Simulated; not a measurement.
Consider BO (GaSe-type monolayer).

The cell holds 4 atoms: 2 B and 2 O. Its edges and angles: a = 2.442 Å, b = 2.442 Å, c = 29.000 Å, α = 90.0°, β = 90.0°, γ = 120.0°. Vacuum lies along c.

```xyz
4
Lattice="2.4422 0.0000 0.0000 -1.2211 2.1150 0.0000 0.0000 0.0000 29.0000" Properties=species:S:1:pos:R:3
B     0.0000    1.4100   15.3861
B     0.0000    1.4100   13.6139
O     1.2211    0.7050   15.9615
O     1.2211    0.7050   13.0385
```

The structure was relaxed with PBE. The runs that relaxed it are not among those shown.

Gaps computed with an electronic-structure code without a self-energy: PBE 4.79 eV, HSE06 6.29 eV and PBE0 7.08 eV.

**Question.** What gap should G0W0 on PBE give (9×9×1 mesh, 290 empty bands, screening to 90 eV, PAW set soft_1 files)?

About 7.69 eV: on its mesh the run moves the gap from 4.86 eV by +2.90 eV, and the mesh misses the edges by 0.07 eV. Among the scalar-relativistic levels given, PBE0 is nearest (−0.61 eV). Bands and cutoff are finite, so the gap is not at the basis limit. The miss can reach some tenths of an eV and take either sign; the mesh is an error of its own. The mesh in the plane is coarse for a sheet; gap and any exciton binding can still move on denser ones.

Wall times in the study that this comes from, which may hold more runs than are used here (BO, 4 atoms, cutoff 420 eV), all on 4 threads of Arm Neoverse V2, shared host:

| run | level | k-mesh | empty bands | screening cutoff | frequencies | wall time |
| --- | --- | --- | --- | --- | --- | --- |
| SCF and bands | PBE | 9×9×1 | – | – | – | 2 s |
| G0W0 | PBE | 9×9×1 | 290 | 90 eV | contour deformation | 2.4 min |
| SCF and bands | HSE06 | 6×6×1 | – | – | – | 18 s |
| SCF and bands | PBE0 | 6×6×1 | – | – | – | 18 s |

[Paths, hosts, dates, memory and timing lines, banners, echoed tables and standing remarks are left out of the program output.]

[Logs are printed without paths, hosts, clocks, repeated set-up lines and the standing remarks that a program may print on its own settings, such as how far it seeks lower states.]

[Runs of the session that timed out or met a known fault of the program may be left out.]

[Cells called generated may have been cut or substituted from an entry of the Crystallography Open Database or the Materials Project.]

[Hosts, paths, dates, database ids (printed as entryN), source tags and the programs' standing remarks are cut or masked in the printed files.]
